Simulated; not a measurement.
Quick settings and what they miss: TiTeS (P1, 3 atoms in the cell)

Self-consistent single point.

```yaml
crystal:
  lattice:
    - [3.60350, 0.00000, 0.00000]
    - [-1.80175, 3.12072, 0.00000]
    - [0.00000, 0.00000, 6.52559]
  atoms:
    - { symbol: Ti, position: [0.34308, 0.67547, 0.02863] }
    - { symbol: Te, position: [0.97654, 0.99745, 0.75258] }
    - { symbol: S, position: [0.68039, 0.32708, 0.21880] }
```

Computed with LDA (PW92), PAW files made with PBE (plane waves).

Base settings: basis.ecutwfc = 420 eV; kpoints.mp_grid.grid = 10 10 5; hamiltonian.xc = lda; hamiltonian.pseudopotentials = {kind: paw} (the program's default PAW files); scf.occupations.method = fermi_dirac; scf.occupations.width = 0.1 eV.

Tight run (finer mesh or higher cutoff; not a proven limit): basis.ecutwfc: 420 eV → 590 eV; kpoints.mp_grid.grid: 10 10 5 → 14 14 7; scf.convergence.dr2_threshold: default (1e-07 eV) → 1e-09 eV. It gave Fermi level (on the code's own zero) 8.18 eV; pressure -3.59 GPa; largest force (vector length) 0.881 eV/Å.

Quick runs, as changes from the base:
- A: the base itself
- B: basis.ecutwfc: 420 eV → 295 eV; kpoints.mp_grid.grid: 10 10 5 → 8 8 8; kpoints.mp_grid.shift: default → 0.5 0.5 0.5; scf.convergence.dr2_threshold: default (1e-07 eV) → 0.0001 eV
- C: basis.ecutwfc: 420 eV → 335 eV; kpoints.mp_grid.grid: 10 10 5 → 2 2 2; scf.occupations.method: fermi_dirac → gaussian; scf.occupations.width: 0.1 eV → 0.5 eV; kpoints.mp_grid.shift: default → 0.5 0.5 0.5
- D: basis.ecutwfc: 420 eV → 210 eV; kpoints.mp_grid.grid: 10 10 5 → 8 8 8; scf.occupations.method: fermi_dirac → gaussian; scf.occupations.width: 0.1 eV → 0.5 eV
- E: kpoints.mp_grid.grid: 10 10 5 → 4 4 4; kpoints.mp_grid.shift: default → 0.5 0.5 0.5
- F: basis.ecutwfc: 420 eV → 250 eV; kpoints.mp_grid.grid: 10 10 5 → 6 6 6; hamiltonian.xc: lda → pbesol; kpoints.mp_grid.shift: default → 0.5 0.5 0.5 [PBEsol]

Energies are extrapolated to zero smearing width, which holds to low order in the width alone.

Dashes: energy of F, another energy zero.

† marks runs with another functional, U, potentials or spin treatment: their distance from the tight run is not a convergence error alone.

The count of work is k-points × plane waves × bands × iterations; it is no time. 

Pressures in the table are the program's without its Pulay estimate, at a fixed set of plane waves; the tight run's value above holds the estimate.

The starting cell comes from a database of computed structures (which also holds hypothetical and non-ambient phases and stackings), without a prior relaxation at this level. Its atoms were displaced at random from the sites of space group no. 156. Spin polarisation is off, so a magnetic state, if there is one, cannot be reached. In the base run, with a pressure of about -4 GPa the cell is away from its equilibrium volume at this level.

```csv
run,energy less tight (meV/atom),pressure less tight (GPa),largest miss in a force vector (eV/Å),count of work / tight
A,1.5,-0.02,0.009,0.18
B,54.9,-3.46,0.016,0.091
C,-42.9,-0.59,0.366,0.0019
D,2338.3,-84.37,0.377,0.053
E,-2.2,-0.04,0.119,0.021
F†,–,-18.78,0.375,0.037
```

Among the runs at the tight run's level, the energy misses run from 1.5 to 2338.3 meV/atom.

Keys are those of the program.
